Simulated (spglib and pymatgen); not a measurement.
**Dy(Ni$_{2}$B)$_{6}$ structure problem**

```yaml
crystal:
  lattice:
    - [4.74116, 2.73731, 2.46386]
    - [-4.74116, 2.73731, 2.46386]
    - [0.00000, -5.47462, 2.46386]
  atoms:
    - { symbol: Dy, position: [0.00000, 0.00000, 0.00000] }
    - { symbol: Ni, position: [0.86951, 0.13049, 0.50000] }
    - { symbol: Ni, position: [0.13049, 0.86951, 0.50000] }
    - { symbol: Ni, position: [0.50000, 0.86951, 0.13049] }
    - { symbol: Ni, position: [0.50000, 0.13049, 0.86951] }
    - { symbol: Ni, position: [0.13049, 0.50000, 0.86951] }
    - { symbol: Ni, position: [0.86951, 0.50000, 0.13049] }
    - { symbol: Ni, position: [0.81217, 0.54647, 0.54648] }
    - { symbol: Ni, position: [0.18783, 0.45353, 0.45353] }
    - { symbol: Ni, position: [0.54647, 0.81217, 0.54648] }
    - { symbol: Ni, position: [0.45353, 0.18783, 0.45353] }
    - { symbol: Ni, position: [0.54647, 0.54647, 0.81217] }
    - { symbol: Ni, position: [0.45353, 0.45353, 0.18783] }
    - { symbol: B, position: [0.33297, 0.76629, 0.76629] }
    - { symbol: B, position: [0.66703, 0.23371, 0.23371] }
    - { symbol: B, position: [0.76629, 0.33297, 0.76629] }
    - { symbol: B, position: [0.23371, 0.66703, 0.23371] }
    - { symbol: B, position: [0.76629, 0.76629, 0.33297] }
    - { symbol: B, position: [0.23371, 0.23371, 0.66703] }
```

Question: Compute the reciprocal basis b1, b2, b3 (a_i·b_j = 2π δ_ij).

Answer: rows in 1/Å:
```
 0.6626   0.3826   0.8500
-0.6626   0.3826   0.8500
 0.0000  -0.7651   0.8500
```

Zone volume 1.293 Å⁻³.

Question: How many irreducible k-points remain of a Γ-centred 8×8×8 mesh, with time reversal?

Answer: 65 of 512.

Question: Give a standard band path and its points in this reciprocal basis.

Answer: This is not unique; one that fits is the path of Hinuma et al. (seekpath, lattice type hR2): Γ–L, L–T, T–P_0, P_2–Γ, Γ–F.

| point | k1 | k2 | k3 |
|---|---|---|---|
| Γ | 0.0000 | 0.0000 | 0.0000 |
| L | 0.5000 | 0.0000 | 0.0000 |
| T | 0.5000 | -0.5000 | 0.5000 |
| P_0 | 0.3017 | -0.6983 | 0.3017 |
| P_2 | 0.3017 | 0.3017 | 0.3017 |
| F | 0.5000 | -0.5000 | 0.0000 |

Coordinates from mp-1105834 of the Materials Project (computed, not measured). Analysis: spglib and pymatgen, 0.01 Å.
